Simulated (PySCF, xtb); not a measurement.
Si(F)2(Br)(Me) (CH3BrF2Si), SMILES C[Si](F)(F)Br.

The structure is a stationary point at PBE0-D3(BJ)/def2-SVP.

The numbers are results of C-PCM-B3LYP/def2-SVP run with PySCF, not measurements.

The values are the electrostatic part of the solvation free energy, E(continuum) − E(gas) at the gas-phase geometry, in a cavity of scaled van der Waals radii (PySCF's table); cavitation and dispersion terms are not included. In vacuum the orbital gap is 9.12 eV. The dipole moment in vacuum is 2.34 D.

```json
[
 {"solvent": "water", "ε": "78.36", "ΔG(elec) (kcal/mol)": "-3.1", "dipole (D)": "2.84", "gap (eV)": "9.23"},
 {"solvent": "dimethylsulfoxide", "ε": "46.83", "ΔG(elec) (kcal/mol)": "-3.1", "dipole (D)": "2.83", "gap (eV)": "9.23"},
 {"solvent": "benzene", "ε": "2.27", "ΔG(elec) (kcal/mol)": "-1.7", "dipole (D)": "2.60", "gap (eV)": "9.19"}
]
```

For comparison, GFN2-xTB/ALPB(water) (xtb, at the GFN2-xTB geometry, all terms of that model) gives -0.3 kcal/mol.
